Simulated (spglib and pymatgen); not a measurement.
Simulated powder pattern, Co Kα, λ = 1.79026 Å (kinematic, ideal powder, no thermal factors, no anomalous dispersion; the 14 strongest lines at most, above 1 %, up to 2θ = 90°):

| 2θ (°) | I/Imax (%) |
|---|---|
| 21.32 | 37 |
| 27.86 | 12 |
| 33.85 | 27 |
| 35.87 | 22 |
| 35.95 | 38 |
| 40.35 | 100 |
| 42.11 | 58 |
| 51.70 | 11 |
| 56.17 | 59 |
| 57.56 | 11 |
| 59.21 | 22 |
| 63.18 | 28 |
| 67.50 | 16 |
| 75.31 | 21 |

Q: Which structure gives this pattern?
(A) PrCoSb2, P4/nmm, origin choice 1 (No. 129), a = b = 4.3848 Å, c = 9.9442 Å, α = β = γ = 90.00°
(B) K3SbS4, I-43m (No. 217), a = b = c = 7.7559 Å, α = β = γ = 90.00°
(C) TlSbS2, P-1 (No. 2), a = 6.3509 Å, b = 6.4771 Å, c = 7.0299 Å, α = 66.00°, β = 69.25°, γ = 88.81°
(D) CoSbS, Pmn2₁ (No. 31), a = 3.6236 Å, b = 4.8380 Å, c = 5.8132 Å, α = β = γ = 90.00°

A: D, CoSbS, Pmn2₁ (No. 31), a = 3.6236 Å, b = 4.8380 Å, c = 5.8132 Å, α = β = γ = 90.00°

Other candidates: TlSbS2, DFT-relaxed, Materials Project mp-676540; PrCoSb2, DFT-relaxed, Materials Project mp-1078839; K3SbS4, DFT-relaxed, Materials Project mp-9911.

Structure: Materials Project mp-4962, relaxed with DFT. Analysis: spglib and pymatgen, 0.01 Å.
